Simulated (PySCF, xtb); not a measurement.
CF₃O₃S, SMILES C(F)(F)(S(=O)([O])=O)F (connectivity only; charge and spin as stated), charge -1, multiplicity 1.

Harmonic wavenumbers (cm⁻¹) from xtb 6.7.1 with GFN2-xTB at its own minimum, in rising order: 45, 111, 111, 271, 302, 302, 463, 463, 497, 497, 539, 657, 994, 1070, 1071, 1150, 1213, 1214.

Problem. What does PBE0-D3(BJ)/def2-SVPD in PySCF 2.14.0 give at its own minimum? (An estimate is asked for; the answer gives what the named calculation found.)

Solution. 61, 188, 188, 293, 334, 334, 499, 499, 565, 565, 621, 761, 1015, 1171, 1171, 1224, 1258, 1258. Paired by order, the mean absolute difference is 58 cm⁻¹ and the zero-point energies are 15.7 and 17.2 kcal/mol.
